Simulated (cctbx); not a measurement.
**Diagnosing a refinement**

Cell a = 8.3680 Å, b = 9.1850 Å, c = 5.2570 Å, α = 90.00°, β = 90.00°, γ = 90.00°; space group Imm2 (no. 44).

Simulated single-crystal data (cctbx): Mo Kα, λ = 0.71073 Å, to d = 0.6 Å, 50 % of the full sphere, strongest reflection 5000 counts, noise from counting, a 4 % proportional error and a noise floor of 2 counts (s.d.); no absorption.

An anisotropic refinement with weights 1/σ² prints:

```text
Rint 0.055, 963 unique reflections to 0.60 A
cycle     R1     wR2    GooF  max shift (A)
   1  0.0615  0.1410   1.391   0.01412
   3  0.0509  0.1174   1.159   0.00012
final R1 0.0509 wR2 0.1174 GooF 1.159  parameters 35  data/parameter 27.5
atom        x        y        z      Ueq    occ   su(xyz)  su(Uiso or U11)
La1    0.00000  0.50000  0.47689   0.0155  1.000  0.00027  0.0005
La2    0.00000  0.00000  0.96971   0.0151  1.000  0.00031  0.0005
Mn1    0.24542  0.25590  0.71382   0.0231  1.000  0.00108  0.0006
Ni1    0.24190  0.50000  0.97097   0.0263  1.000  0.00150  0.0009
Mn2    0.00000  0.15607  0.45170   0.0189  1.000  0.00138  0.0010
Mn3    0.00000  0.32421  0.01301   0.0238  1.000  0.00129  0.0013
difference map: max 2.25 min -3.73 rms 0.53
Q1    0.0000  0.4528  0.4684    4    2.26  0.44 A from La1
Q2    0.0000  0.5000  0.5847    2    2.10  0.57 A from La1
Q3    0.1483  0.0000  0.4381    4    1.86  0.93 A from Ni1
Q4    0.2015  0.0000  0.3052    4    1.82  0.99 A from Ni1
Q5    0.2219  0.5000  0.7142    4    1.72  1.36 A from Ni1
Q6    0.0000  0.3152  0.9516    4    1.68  0.33 A from Mn3
```

**Question.** Can this result stand? If not, what is the likely fault?

Mend it. The fault: wrong element: Ni1 is Mn. Against the right model at the same level, R1 goes from 0.0422 to 0.0509 and GooF from 0.95 to 1.16 and U of Ni1 swells from 0.0210 to 0.0263 Å². Ni1 has 3 electrons too many and its U swells to shed them, as expected. The signs are weak, and the output alone doesn't single this fault out.

The compound is LaMn5. The right model at the same level gives:

```text
Rint 0.055, 963 unique reflections to 0.60 A
cycle     R1     wR2    GooF  max shift (A)
   1  0.0424  0.0973   0.960   0.00774
   2  0.0422  0.0966   0.953   0.00009
final R1 0.0422 wR2 0.0966 GooF 0.953  parameters 35  data/parameter 27.5
atom        x        y        z      Ueq    occ   su(xyz)  su(Uiso or U11)
La1    0.00000  0.50000  0.47722   0.0161  1.000  0.00021  0.0004
La2    0.00000  0.00000  0.97013   0.0157  1.000  0.00024  0.0004
Mn1    0.24548  0.25475  0.71333   0.0239  1.000  0.00083  0.0005
Mn2    0.24167  0.50000  0.97235   0.0210  1.000  0.00118  0.0007
Mn3    0.00000  0.15588  0.44905   0.0197  1.000  0.00114  0.0008
Mn4    0.00000  0.32421  0.01049   0.0245  1.000  0.00115  0.0011
Flack x: -0.2(2)
Hooft y: -0.086(277)  Bijvoet pairs: 395
difference map: max 1.66 min -1.56 rms 0.41
Q1    0.0000  0.5000  0.6028    2    1.69  0.66 A from La1
Q2    0.1987  0.0000  0.2969    4    1.50  1.05 A from Mn2
Q3    0.0577  0.2172  0.3829    8    1.47  0.82 A from Mn3
Q4    0.1466  0.0000  0.4375    4    1.45  0.95 A from Mn2
Q5    0.2177  0.3259  0.7673    8    1.45  0.75 A from Mn1
Q6    0.1813  0.2145  0.3018    8    1.43  0.82 A from Mn1
```

The model is made up (kin elements in a known structure type, no relaxation), so it says nothing on whether the phase exists.

Measured cost of the runs behind these results (cctbx, LaMn5), all on 1 thread of Arm Neoverse V2, shared host:

| run | wall time |
| --- | --- |
| refinement | 0.42 s |
| refinement (altered settings) | 0.45 s |

[Middle refinement cycles are left out of these outputs.]

[Logs are printed without paths, hosts, clocks, repeated set-up lines and the standing remarks that a program may print on its own settings, such as how far it seeks lower states.]
